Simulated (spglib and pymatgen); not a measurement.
Simulated powder pattern, Cu Kα1, λ = 1.54056 Å (kinematic, ideal powder, no thermal factors, no anomalous dispersion; the 14 strongest lines at most, above 1 %, up to 2θ = 90°):

```tsv
2θ (°)	I/Imax (%)
19.53	12
24.48	9.9
26.17	100
29.16	91
31.51	30
39.18	43
39.66	21
40.70	37
46.10	13
54.35	31
56.97	28
57.46	18
58.13	13
70.50	10
```

### Question
Pick the candidate that matches the pattern.
A) TiTe2, P-3m1 (No. 164), a = b = 3.8242 Å, c = 6.7183 Å, α = β = 90.00°, γ = 120.00°
B) BaTe2, I4/mcm (No. 140), a = b = 7.2657 Å, c = 9.0832 Å, α = β = γ = 90.00°
C) SnTe, Fm-3m (No. 225), a = b = c = 6.3716 Å, α = β = γ = 90.00°
D) BaSi2, P4₃32 (No. 212), a = b = c = 6.7602 Å, α = β = γ = 90.00°

### Answer
B, BaTe2, I4/mcm (No. 140), a = b = 7.2657 Å, c = 9.0832 Å, α = β = γ = 90.00°

Other candidates: TiTe2, DFT-relaxed, Materials Project mp-1907; SnTe, DFT-relaxed, Materials Project mp-1883; BaSi2, DFT-relaxed, Materials Project mp-7275.

Structure: Materials Project mp-2150, relaxed with DFT. (spglib and pymatgen; tolerance 0.01 Å.)
